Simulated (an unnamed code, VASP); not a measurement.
# C (Diamond) in two plane-wave programs, part 2 of 2

One calculation is typed for both programs; each brings its own data sets and cutoff. How far apart do they land?

VASP 6.6.1 and the unnamed code.

So far: Starting point; VASP: zone-centre phonons, PBEsol with D3(BJ); the unnamed code: zone-centre phonons, PBEsol with D3(BJ); Comparison.

### Step 5. VASP: relaxation of cell and atoms, HSE06

Level of this step: HSE06; plane waves and PAW (C) (VASP).

The relaxed volume is the usual yardstick between codes: its relative difference is about their pressure difference at one cell divided by the bulk modulus.

Input file INCAR:

```
SYSTEM = C
PREC = Accurate
ENCUT = 520
EDIFF = 1E-07
NELM = 100
ISMEAR = 0
SIGMA = 0.03
LREAL = .FALSE.
ALGO = Normal
LHFCALC = .TRUE.
AEXX = 0.25
GGA = PE
HFSCREEN = 0.2
LASPH = .TRUE.
NBANDS = 10
PRECFOCK = Fast
LORBIT = 11
LWAVE = .FALSE.
LCHARG = .FALSE.
KPAR = 4
IBRION = 2
NSW = 50
ISIF = 3
EDIFFG = -0.002
```

Input file POSCAR:

```
C
1.0
    0.0000000000      1.7738625704      1.7738625704
    1.7738625704      0.0000000000      1.7738625704
    1.7738625704      1.7738625704      0.0000000000
C
2
Direct
    0.7500000000      0.7500000000      0.7500000000
    0.5000000000      0.5000000000      0.5000000000
```

Input file KPOINTS:

```
Automatic mesh
0
Gamma
10 10 10
0 0 0
```

Potentials, in the order of the species: C (PBE family, release 64).

The run is started by

```
mpirun -np 4 vasp_std
```

Numbers of over 12 decimals in the logs are rounded to 6 here.

What it wrote:

```text
[banner, memory and clock lines left out]
running    4 mpi-ranks, on    1 nodes
[...]
LDA part: xc-table for (Slater+PW92), standard interpolation
 found WAVECAR, reading the header
 POSCAR, INCAR and KPOINTS ok, starting setup
[...]
reading WAVECAR
 the WAVECAR file was read successfully
 initial charge from wavefunction
 entering main loop
       N       E                     dE             d eps       ncg     rms          rms(c)
DAV:   1    -0.210903998558E+02   -0.21090E+02   -0.30315E-01   982   0.435E+00    0.642E-01
DAV:   2    -0.210925234871E+02   -0.21236E-02   -0.40874E-03  1046   0.547E-01    0.407E-01
DAV:   3    -0.210922343235E+02    0.28916E-03   -0.66091E-05  1046   0.834E-02    0.233E-01
DAV:   4    -0.210921234606E+02    0.11086E-03   -0.20506E-05  1000   0.460E-02    0.133E-01
[...]
DAV:   8    -0.210920705984E+02    0.10771E-05   -0.42568E-07   962   0.636E-03    0.141E-02
DAV:   9    -0.210920703493E+02    0.24908E-06   -0.15829E-07   566   0.398E-03    0.793E-03
DAV:  10    -0.210920703347E+02    0.14645E-07   -0.62040E-08   482   0.262E-03
   1 F= -.21092070E+02 E0= -.21092070E+02  d E =-.210921E+02
[...]
reached required accuracy - stopping structural energy minimisation
```

OUTCAR, selected parts (step 5):

```text
  Total        0.0010471      0.0010471      0.0010471     -0.0000000     -0.0000000      0.0000000
  in kB        0.1502784      0.1502784      0.1502784     -0.0000000     -0.0000000      0.0000000
  external PRESSURE =       0.1502784 kB  Pullay stress =       0.0000000 kB

 POSITION                                       TOTAL-FORCE (eV/Angst)
 -----------------------------------------------------------------------------------
      2.66079      2.66079      2.66079        -0.000000     -0.000000     -0.000000
      1.77386      1.77386      1.77386         0.000000      0.000000      0.000000
 -----------------------------------------------------------------------------------
    total drift:                               -0.000000      0.000000      0.000000

  FREE ENERGIE OF THE ION-ELECTRON SYSTEM (eV)
  ---------------------------------------------------
  free  energy   TOTEN  =       -21.0920703347 eV

  energy  without entropy=      -21.0920703347  energy(sigma->0) =      -21.09207033

 reached required accuracy - stopping structural energy minimisation

[... 3 further parts left out ...]
[key lines of the parts left out:]
E-fermi :   9.5995
```

### Step 6. The unnamed code: relaxation of cell and atoms, HSE06

The same cell, functional, mesh and smearing now go to the unnamed code, which takes its cutoff from its data sets.

The cell comes out of the VASP series on this material, whose earlier steps may have relaxed, scaled or displaced it; both programs get it as it stands.

Input file input.yaml:

```yaml
crystal:
  lattice:
    - [0.0, 1.7738625704, 1.7738625704]
    - [1.7738625704, 0.0, 1.7738625704]
    - [1.7738625704, 1.7738625704, 0.0]
  atoms:
    - { symbol: C, position: [0.75, 0.75, 0.75] }
    - { symbol: C, position: [0.5, 0.5, 0.5] }
hamiltonian:
  xc: { exchange: pbe, correlation: pbe, exx: { coeff: 0.25, omega: 0.2 } }
  pseudopotentials: { kind: paw }
kpoints:
  mp_grid: { grid: [10, 10, 10] }
scf:
  occupations: { method: gaussian, width: 0.03 }
relax:
  f_tol: 0.01
  max_steps: 60
  cell: { stress_tol: 0.05 }
output:
  forces: true
  stress: true
```

The run is started by

```
dft run input.yaml --threads 4 --pin off --max-ram 9216MiB --backend cpu --events-out ev --progress --plain --runs-dir out
```

What it wrote:

```text
[...]
Crystal: 2 atoms, lattice volume = 11.163 Å³
Basis set: ecut = 420 eV, 229 PW (Γ), exchange–correlation on 36×36×36 points (8 copies of the dense FFT grid, shifted against one another)
Bands: 8, of which v1, the nominal top of the filled ones, is band 4 counted from 1 (3 counted from 0)
Symmetry: 48 space group operations
[...]
k-points: 47 of 1000
[...]
--- Relaxed structure (3 steps of the walk, 3 accepted, 1 SCFs on fresh bases) ---
  F+E_penalty+E_count = -501.77152063 eV   max|allowed force component| = 1.665e-16 eV/Å   (the final SCF, on the basis selected at the relaxed cell)
  cell:  # Å, volume = 11.1409 Å³
    - [0, 1.772676, 1.772676]
    - [1.772676, 0, 1.772676]
    - [1.772676, 1.772676, 0]
  atoms:
    - { symbol: C, position: [0.750000, 0.750000, 0.750000] }
    - { symbol: C, position: [0.5, 0.5, 0.5] }
[key lines of the parts left out:]
Free energy (F): -501.771521 eV
Fermi energy:    15.702463 eV
P = ⅓ Tr σ = -0.0145 GPa (-0.145 kbar)
```

It took 13 s on 4 threads of Arm Neoverse V2, shared host; peak memory 0.8 GiB.

### Step 7. Side by side

What differs besides the data sets and the points named for the pairs above, as far as they apply: exact exchange at q = 0 is treated differently, which shows on coarse meshes; VASP keeps PBE cores, the unnamed code makes them for the functional; both relaxations stop at a tolerance, which leaves soft axes loose, and VASP keeps its plane-wave basis; the unnamed code adds a Pulay correction to the stress that steers its cell, VASP none; VASP takes a coarser grid for exact exchange (PRECFOCK = Fast). Total energies have different zeros and are not compared.

Both answers:

```tsv
quantity	unnamed code	VASP	difference
volume (Å³)	11.14	11.16	-0.20 %
edge a after relaxation, in the typed setting (Å)	2.507	2.509	-0.07 %
```

The walks stopped with -0.01 GPa left in the unnamed code and 0.02 GPa in VASP; each walk ends within a tolerance, so the volume difference is uncertain by about these residues over the bulk modulus, most in soft cells.

### Step 8. Results

```
difference in mode 4 to 6 (zone-centre phonons, PBEsol with D3(BJ)) : -0.33 %
difference in volume (relaxation of cell and atoms, HSE06)          : -0.20 %
```

In words: The difference in volume is -0.20 % (relaxation of cell and atoms, HSE06), within the 1.2 % picked in this series as the mark of a large difference, as far as the stopping tolerances let one tell. Differences of this kind measure data sets and numerical settings, not the functional's error against experiment.

[Lines on the potential files, build, host, timing and source positions are cut from VASP's logs without a mark.]

[Logs are printed without paths, hosts, clocks, repeated set-up lines and the standing remarks that a program may print on its own settings, such as how far it seeks lower states.]

[Hosts, paths, dates, database ids (printed as entryN), source tags and the programs' standing remarks are cut or masked in the printed files.]
